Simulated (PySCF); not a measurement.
Gas-phase reaction: B3N3Cl3H3 + NH3 → 3 BH2Cl + 4 N

Method: PySCF energies plus ideal-gas RRHO corrections (1 bar). † marks an energy on the PBE0/def2-TZVP geometry and frequencies; other levels use their own. MP2 freezes the core. 6-31G* has spherical d functions here. Open shells (unrestricted): N (multiplicity 4); the rest are closed-shell singlets. B3LYP is the form with VWN-RPA correlation. BH2Cl: computed as isolated molecules; such fragments, hydroxides, amides, oligomers or adducts are transient or little studied in the gas. MP2 isn't extrapolated to the basis-set limit.

```tsv
level	ΔH°(298 K), kJ
B3LYP/6-31G*	2589
HF/6-31G*	1514
MP2/def2-SVP†	?
PBE0/def2-TZVP	?
LDA/def2-TZVP†	3288
```

Question: Complete the blanks.

Answer: 
- MP2/def2-SVP†, ΔH°(298 K), kJ: 2594
- PBE0/def2-TZVP, ΔH°(298 K), kJ: 2722
